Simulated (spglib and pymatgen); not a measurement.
```
Cs2Cu3SnF12
1.0
    3.60538     2.08157     6.99627
   -3.60538     2.08157     6.99627
    0.00000    -4.16313     6.99627
Cs Cu Sn F
2 3 1 12
Direct
  0.10645   0.10645   0.10645
  0.89355   0.89355   0.89355
  0.50000   0.50000   0.00000
  0.00000   0.50000   0.50000
  0.50000   0.00000   0.50000
  0.50000   0.50000   0.50000
  0.58101   0.18657   0.18657
  0.41899   0.81343   0.81343
  0.18657   0.58101   0.18657
  0.81343   0.41899   0.81343
  0.18657   0.18657   0.58101
  0.81343   0.81343   0.41899
  0.17977   0.58008   0.58008
  0.82023   0.41992   0.41992
  0.58008   0.17977   0.58008
  0.41992   0.82023   0.41992
  0.58008   0.58008   0.17977
  0.41992   0.41992   0.82023
```

### Question
Give the reciprocal lattice vectors (with 2π) and the volume of the Brillouin zone.

### Answer
rows in 1/Å:
```
 0.8714   0.5031   0.2994
-0.8714   0.5031   0.2994
 0.0000  -1.0062   0.2994
```

Zone volume 0.7874 Å⁻³.

### Question
Reduce the Γ-centred 7×7×7 Monkhorst–Pack mesh by symmetry and time reversal: how many points are left?

### Answer
44 of 343.

Structure: Materials Project mp-1106088, relaxed with DFT. (spglib and pymatgen; tolerance 0.01 Å.)
